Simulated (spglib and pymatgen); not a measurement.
# Ba4Br6O: one structure

An unreduced description of a crystal follows.

```yaml
crystal:
  lattice:
    - [-6.36776, 7.88407, 2.55497]
    - [2.77013, -19.41048, 2.66961]
    - [0.38276, -2.17935, 7.67895]
  atoms:
    - { symbol: Ba, position: [0.57624, 0.01888, 0.04861] }
    - { symbol: Ba, position: [0.57624, 0.62089, 0.94660] }
    - { symbol: Ba, position: [0.17322, 0.21788, 0.34962] }
    - { symbol: Ba, position: [0.57624, 0.48655, 0.49963] }
    - { symbol: Ba, position: [0.97926, 0.62089, 0.94660] }
    - { symbol: Ba, position: [0.17322, 0.01888, 0.04861] }
    - { symbol: Ba, position: [0.97926, 0.42190, 0.64560] }
    - { symbol: Ba, position: [0.57624, 0.15322, 0.33296] }
    - { symbol: Br, position: [0.57624, 0.28919, 0.48652] }
    - { symbol: Br, position: [0.98416, 0.75850, 0.51722] }
    - { symbol: Br, position: [0.16832, 0.35058, 0.92513] }
    - { symbol: Br, position: [0.98416, 0.28919, 0.48652] }
    - { symbol: Br, position: [0.00386, 0.10497, 0.85537] }
    - { symbol: Br, position: [0.16832, 0.88128, 0.89444] }
    - { symbol: Br, position: [0.57624, 0.35058, 0.92513] }
    - { symbol: Br, position: [0.14862, 0.53481, 0.92553] }
    - { symbol: Br, position: [0.57624, 0.96243, 0.49791] }
    - { symbol: Br, position: [0.14862, 0.67735, 0.28299] }
    - { symbol: Br, position: [0.57624, 0.67735, 0.28299] }
    - { symbol: Br, position: [0.00386, 0.96243, 0.49791] }
    - { symbol: O, position: [0.57624, 0.48655, 0.18062] }
    - { symbol: O, position: [0.57624, 0.15322, 0.01395] }
```

Question: Determine the space group and list the independent atoms.

Answer: Hexagonal, point group 6mm, Pearson symbol hP22; the primitive cell holds 22 atoms. Sites, in one of the equivalent choices of origin:

Space group P6₃mc (No. 186); a = b = 10.4516 Å, c = 7.9914 Å, α = β = 90.00°, γ = 120.00°

```tsv
atom	site	symmetry	x	y	z
Ba	6c	.m.	0.1990	0.3980	0.0004
Ba	2b	3m.	0.3333	0.6667	0.4191
Br	6c	.m.	0.1425	0.2851	0.3932
Br	6c	.m.	0.5307	0.0614	0.2086
O	2b	3m.	0.3333	0.6667	0.1000
```

Structure: Materials Project mp-555218, relaxed with DFT. Analysis: spglib and pymatgen, 0.01 Å.
